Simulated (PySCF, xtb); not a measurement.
Homolysis of single bonds, series silaethenyl-X. Isolated molecules, 0 K electronic values unless said otherwise. One relaxed conformer stands for each flexible species; it need not be the lowest. Strings in code marks are SMILES.

Quantity: homolytic bond dissociation enthalpy at 298 K (no spin–orbit term), in kJ/mol. Thermal and zero-point terms are GFN2-xTB rigid-rotor harmonic values (xtb).

Level 1: PBE0-D3(BJ)/def2-TZVP (PySCF)
Level 2: ωB97X-D3(BJ)/def2-TZVP // PBE0-D3(BJ)/def2-TZVP (PySCF)
Level 3: B3LYP/6-311+G** // PBE0-D3(BJ)/def2-TZVP (PySCF)
Level 4: SVWN5/6-31G* // PBE0-D3(BJ)/def2-TZVP (PySCF)

```tsv
species	level 2	level 3	level 4
C–Si bond of `C#C[SiH]=C`, giving `C=[SiH]` and `[C]#C`	553.8	514.4	586.4
C–C bond of `C=[SiH]C(C)C` (C–Si–C–C torsion 1°), giving `C=[SiH][CH]C` (C–Si–C–C torsion 0°) and `[CH3]`	321.6	274.4	387.5
Si–C bond of `C=[SiH]C(=O)O` (C–Si–C–O torsion 0°, Si–C–O–H torsion -180°), giving `C=[SiH]` and `O=[C]O` (O–C–O–H torsion 0°)	351.8	315.8	387.9
C–O bond of `C=[SiH]C(=O)O` (C–Si–C–O torsion 0°, Si–C–O–H torsion -180°), giving `C=[SiH][C]=O` (C–Si–C–O torsion 104°) and `[OH]`	414.7	382.6	527.7
Si–O bond of `C=[SiH]O` (C–Si–O–H torsion 0°), giving `C=[SiH]` and `[OH]`	522.2	471.8	577.1
Si–O bond of `C=[SiH]OC` (C–Si–O–C torsion 0°), giving `C=[SiH]` and `C[O]`	463.6	403.4	487.3
Si–C bond of `C=[SiH]C`, giving `C=[SiH]` and `[CH3]`	384.8	340.5	424.8
C–Si bond of `C=C[SiH]=C` (C–C–Si–C torsion 15°), giving `C=[SiH]` and `[CH]=C`	417.3	370.1	446.5
Si–N bond of `C=[SiH]N` (C–Si–N–H torsion 0°), giving `C=[SiH]` and `[NH2]`	452.4	406.9	492.7
C–C bond of `C=[SiH]C(C)=O` (C–Si–C–O torsion 0°), giving `C=[SiH][C]=O` (C–Si–C–O torsion 104°) and `[CH3]`	309.6	273.4	376.2
C–C bond of `C=[SiH]CC` (C–Si–C–C torsion 1°), giving `[CH2][SiH]=C` (H–C–Si–C torsion 180°) and `[CH3]`	330.0	286.5	400.8
Si–C bond of `C=[SiH]C#N`, giving `C=[SiH]` and `[C]#N`	531.2	488.3	541.7
```

**Question.** What does level 1 give for each?

**Answer.** 
- C–Si bond of `C#C[SiH]=C`, giving `C=[SiH]` and `[C]#C`: 530.3
- C–C bond of `C=[SiH]C(C)C` (C–Si–C–C torsion 1°), giving `C=[SiH][CH]C` (C–Si–C–C torsion 0°) and `[CH3]`: 303.9
- Si–C bond of `C=[SiH]C(=O)O` (C–Si–C–O torsion 0°, Si–C–O–H torsion -180°), giving `C=[SiH]` and `O=[C]O` (O–C–O–H torsion 0°): 331.5
- C–O bond of `C=[SiH]C(=O)O` (C–Si–C–O torsion 0°, Si–C–O–H torsion -180°), giving `C=[SiH][C]=O` (C–Si–C–O torsion 104°) and `[OH]`: 404.8
- Si–O bond of `C=[SiH]O` (C–Si–O–H torsion 0°), giving `C=[SiH]` and `[OH]`: 502.3
- Si–O bond of `C=[SiH]OC` (C–Si–O–C torsion 0°), giving `C=[SiH]` and `C[O]`: 437.6
- Si–C bond of `C=[SiH]C`, giving `C=[SiH]` and `[CH3]`: 362.1
- C–Si bond of `C=C[SiH]=C` (C–C–Si–C torsion 15°), giving `C=[SiH]` and `[CH]=C`: 392.7
- Si–N bond of `C=[SiH]N` (C–Si–N–H torsion 0°), giving `C=[SiH]` and `[NH2]`: 430.9
- C–C bond of `C=[SiH]C(C)=O` (C–Si–C–O torsion 0°), giving `C=[SiH][C]=O` (C–Si–C–O torsion 104°) and `[CH3]`: 293.5
- C–C bond of `C=[SiH]CC` (C–Si–C–C torsion 1°), giving `[CH2][SiH]=C` (H–C–Si–C torsion 180°) and `[CH3]`: 314.6
- Si–C bond of `C=[SiH]C#N`, giving `C=[SiH]` and `[C]#N`: 505.5
